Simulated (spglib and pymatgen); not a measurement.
```yaml
crystal:
  lattice:
    - [5.67330, 0.00000, 0.00000]
    - [0.00000, 7.93829, 0.00000]
    - [0.00000, 0.00000, 5.56856]
  atoms:
    - { symbol: La, position: [0.95263, 0.75000, 0.00756] }
    - { symbol: La, position: [0.04737, 0.25000, 0.99244] }
    - { symbol: La, position: [0.54737, 0.25000, 0.50756] }
    - { symbol: La, position: [0.45263, 0.75000, 0.49244] }
    - { symbol: Ti, position: [0.50000, 0.50000, 0.00000] }
    - { symbol: Ti, position: [0.00000, 0.50000, 0.50000] }
    - { symbol: Ti, position: [0.00000, 0.00000, 0.50000] }
    - { symbol: Ti, position: [0.50000, 0.00000, 0.00000] }
    - { symbol: O, position: [0.28922, 0.46316, 0.70852] }
    - { symbol: O, position: [0.71078, 0.53684, 0.29148] }
    - { symbol: O, position: [0.21078, 0.53684, 0.20852] }
    - { symbol: O, position: [0.78922, 0.46316, 0.79148] }
    - { symbol: O, position: [0.78922, 0.03684, 0.79148] }
    - { symbol: O, position: [0.21078, 0.96316, 0.20852] }
    - { symbol: O, position: [0.71078, 0.96316, 0.29148] }
    - { symbol: O, position: [0.28922, 0.03684, 0.70852] }
    - { symbol: O, position: [0.48673, 0.25000, 0.06856] }
    - { symbol: O, position: [0.51327, 0.75000, 0.93144] }
    - { symbol: O, position: [0.01327, 0.75000, 0.56856] }
    - { symbol: O, position: [0.98673, 0.25000, 0.43144] }
```

Give the reciprocal lattice vectors (with 2π) and the volume of the Brillouin zone.

rows in 1/Å:
```
1.1075  0.0000  0.0000
0.0000  0.7915  0.0000
0.0000  0.0000  1.1283
```

Zone volume 0.9891 Å⁻³.

Reduce the Γ-centred 8×6×8 Monkhorst–Pack mesh by symmetry and time reversal: how many points are left?

100 of 384.

Coordinates from mp-22013 of the Materials Project (computed, not measured). Analysis: spglib and pymatgen, 0.01 Å.
